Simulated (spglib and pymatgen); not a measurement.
**BaTi4O9: a form to analyse**

Space group Pmmn, origin choice 1 (No. 59); a = 3.7973 Å, b = 14.5993 Å, c = 6.3312 Å, α = 90.00°, β = 90.00°, γ = 90.00°

```tsv
atom	site	symmetry	x	y	z
Ba	2b	mm2	0.0000	0.5000	0.2877
Ti	4e	m..	0.0000	0.1220	0.2539
Ti	4e	m..	0.5000	0.2878	0.1934
O	2a	mm2	0.0000	0.0000	0.3392
O	4e	m..	0.0000	0.1543	0.5619
O	4e	m..	0.5000	0.4009	0.0425
O	4e	m..	0.0000	0.2604	0.1507
O	4e	m..	0.5000	0.1509	0.2593
```

Question: Compute the powder pattern for Cu Kα radiation (λ = 1.54184 Å).

Answer: Simulated powder pattern, Cu Kα, λ = 1.54184 Å (kinematic, ideal powder, no thermal factors, no anomalous dispersion; the 30 strongest lines at most, above 1 %, up to 2θ = 90°):

```tsv
2θ (°)	d (Å)	I/Imax (%)	hkl
15.25	5.809	19	(011)
18.55	4.783	17	(021)
23.05	3.858	37	(031)
27.39	3.256	20	(101)
28.19	3.166	54	(002)
29.84	2.994	68	(130)
30.05	2.974	100	(121)
33.81	2.651	60	(051)
36.97	2.432	6.4	(102)
37.50	2.398	8.1	(112)
38.91	2.315	11	(150)
39.68	2.271	7.0	(061)
41.52	2.175	23	(132)
44.70	2.027	17	(023)
46.93	1.936	12	(033)
47.91	1.899	31	(200)
49.41	1.845	6.7	(103)
49.98	1.825	8.4	(080)
51.07	1.788	12	(123)
53.58	1.710	11	(053)
53.81	1.704	7.3	(231)
56.52	1.628	14	(202)
57.93	1.592	24	(181)
58.29	1.583	8.0	(172)
58.37	1.581	6.4	(082)
59.25	1.560	8.3	(153)
59.92	1.544	21	(251)
67.60	1.386	8.4	(223)
69.32	1.356	6.7	(233)
74.69	1.271	7.5	(253)
```

The structure is the DFT-relaxed one (GGA, GGA+U or r2SCAN) of Materials Project entry mp-3175. By spglib and pymatgen, symprec 0.01 Å.
